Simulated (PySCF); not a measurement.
Gas-phase reaction: 2 GaH₂Cl ⇌ GaH + GaCl₂ + 3 H

Energies from PySCF, thermal terms from the rigid-rotor harmonic-oscillator model, ideal gas at 1 bar. † marks an energy on the PBE0/def2-TZVP geometry and frequencies. MP2 and CCSD(T) freeze the core. Open shells (unrestricted): GaCl₂ (multiplicity 2), H (multiplicity 2); the rest are closed-shell singlets. B3LYP is the form with VWN-RPA correlation. Ga: all electrons, no relativistic terms. GaH₂Cl, GaH, GaCl₂: computed as isolated molecules; such fragments, hydroxides, amides, oligomers or adducts are transient or little studied in the gas. MP2 isn't extrapolated to the basis-set limit; its ΔH°(298 K) is 806.6 kJ in def2-SVP and 837.0 kJ in def2-TZVPP. CCSD(T) isn't extrapolated to the basis-set limit; its ΔH°(298 K) is 823.2 kJ in def2-SVP and 856.6 kJ in def2-TZVPP. The harmonic model lacks anharmonicity and excited electronic states, which grow with temperature; levels with a mode under 35 cm⁻¹ are left out. Soft modes under 120 cm⁻¹ make the harmonic entropy rough for GaCl₂.

```json
[
 {"level": "B3LYP/def2-TZVP†", "ΔE electronic, kJ": "869", "ΔH°(298 K), kJ": "825", "ΔS°(298 K), J/K": "317", "ΔG°(1400 K), kJ": "354"},
 {"level": "BLYP/def2-TZVP†", "ΔE electronic, kJ": "840", "ΔH°(298 K), kJ": "796", "ΔS°(298 K), J/K": "317", "ΔG°(1400 K), kJ": "325"},
 {"level": "CCSD(T)/def2-TZVPP†", "ΔE electronic, kJ": "900", "ΔH°(298 K), kJ": "857", "ΔS°(298 K), J/K": "317", "ΔG°(1400 K), kJ": "386"},
 {"level": "HF/def2-TZVP†", "ΔE electronic, kJ": "706", "ΔH°(298 K), kJ": "662", "ΔS°(298 K), J/K": "317", "ΔG°(1400 K), kJ": "192"},
 {"level": "M06-2X/def2-TZVP†", "ΔE electronic, kJ": "865", "ΔH°(298 K), kJ": "822", "ΔS°(298 K), J/K": "317", "ΔG°(1400 K), kJ": "351"},
 {"level": "MP2/def2-SVP†", "ΔE electronic, kJ": "850", "ΔH°(298 K), kJ": "807", "ΔS°(298 K), J/K": "317", "ΔG°(1400 K), kJ": "336"},
 {"level": "PBE/def2-TZVP†", "ΔE electronic, kJ": "846", "ΔH°(298 K), kJ": "802", "ΔS°(298 K), J/K": "317", "ΔG°(1400 K), kJ": "331"},
 {"level": "r2SCAN/def2-TZVP†", "ΔE electronic, kJ": "888", "ΔH°(298 K), kJ": "845", "ΔS°(298 K), J/K": "317", "ΔG°(1400 K), kJ": "374"},
 {"level": "LDA/def2-TZVP†", "ΔE electronic, kJ": "960", "ΔH°(298 K), kJ": "916", "ΔS°(298 K), J/K": "317", "ΔG°(1400 K), kJ": "445"},
 {"level": "ωB97X-V/def2-TZVP†", "ΔE electronic, kJ": "906", "ΔH°(298 K), kJ": "863", "ΔS°(298 K), J/K": "317", "ΔG°(1400 K), kJ": "392"}
]
```
ΔH° is lowest at HF/def2-TZVP† and highest at LDA/def2-TZVP†. No reference value is set beside these.
